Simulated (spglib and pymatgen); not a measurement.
Space group Pm-3m (No. 221); a = 3.8141 Å, b = 3.8141 Å, c = 3.8141 Å, α = 90.00°, β = 90.00°, γ = 90.00°

```csv
atom,site,symmetry,x,y,z
Cr,1a,m-3m,0.0000,0.0000,0.0000
Ir,3c,4/mm.m,0.0000,0.5000,0.5000
```

Task: What layers does a cut along (110) meet, and what is the surface unit cell?

Result: Surface mesh 3.814 Å × 5.394 Å, angle 90.0°, area 20.57 Å². The stacking repeats (up to a lateral shift) every 2.697 Å. Layers (atoms within 0.1 Å grouped), per mesh:

```tsv
layer	height (Å)	atoms	gap to next (Å)
1	0.00	Ir2	1.35
2	1.35	Cr Ir	1.35
```

The structure is the DFT-relaxed one (GGA, GGA+U or r2SCAN) of Materials Project entry mp-12083. By spglib and pymatgen, symprec 0.01 Å.
